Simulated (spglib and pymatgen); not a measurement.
Space group Pnma (No. 62); a = 5.9108 Å, b = 7.8240 Å, c = 5.6199 Å, α = β = γ = 90.00°

```tsv
atom	site	symmetry	x	y	z
La	4c	.m.	0.0638	0.2500	0.0165
Pd	4b	-1	0.0000	0.0000	0.5000
O	8d	1	0.2977	0.0484	0.3017
O	4c	.m.	0.0338	0.7500	0.3981
```

Task: Do the factor-group analysis of the Γ-point phonons.

Result: Point group mmm, 20 atoms in the primitive cell, 60 modes. Γ = 7Ag + 5B1g + 7B2g + 5B3g + 8Au + 10B1u + 8B2u + 10B3u. Acoustic: B1u + B2u + B3u. IR active: 9B1u + 7B2u + 9B3u. Raman active: 7Ag + 5B1g + 7B2g + 5B3g. Silent: 8Au. (Labels as in phonopy's character tables, standard setting.)

Coordinates from mp-16415 of the Materials Project (computed, not measured). By spglib and pymatgen, symprec 0.01 Å.
